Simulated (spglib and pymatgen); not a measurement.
Space group P2₁3 (No. 198); a = b = c = 4.768 Å, α = β = γ = 90.00°

```
atom  site  symmetry       x       y       z
----  ----  --------  ------  ------  ------
Cr      4a       .3.  0.1371  0.1371  0.1371
Ge      4a       .3.  0.8449  0.8449  0.8449
```

All Ge atoms are moved by 0.15 Å along [110], the rest is kept.

Problem. What space group results, and how do the sites split?

Solution. Triclinic, point group 1 (order 1, from 12), Pearson symbol aP8. Geometry alone; nothing is said of energy. Sites in one of the equivalent settings:

Space group P1 (No. 1); a = 4.7675 Å, b = 4.7675 Å, c = 4.7675 Å, α = 90.00°, β = 90.00°, γ = 90.00°

```json
[
 {"atom": "Cr", "site": "1a", "symmetry": "1", "x": "0.1371", "y": "0.1371", "z": "0.1371"},
 {"atom": "Cr", "site": "1a", "symmetry": "1", "x": "0.3629", "y": "0.8629", "z": "0.6371"},
 {"atom": "Cr", "site": "1a", "symmetry": "1", "x": "0.6371", "y": "0.3629", "z": "0.8629"},
 {"atom": "Cr", "site": "1a", "symmetry": "1", "x": "0.8629", "y": "0.6371", "z": "0.3629"},
 {"atom": "Ge", "site": "1a", "symmetry": "1", "x": "0.8671", "y": "0.8671", "z": "0.8449"},
 {"atom": "Ge", "site": "1a", "symmetry": "1", "x": "0.6774", "y": "0.1774", "z": "0.3449"},
 {"atom": "Ge", "site": "1a", "symmetry": "1", "x": "0.3671", "y": "0.6774", "z": "0.1551"},
 {"atom": "Ge", "site": "1a", "symmetry": "1", "x": "0.1774", "y": "0.3671", "z": "0.6551"}
]
```

Structure: Materials Project mp-20861, relaxed with DFT. (spglib and pymatgen; tolerance 0.01 Å.)
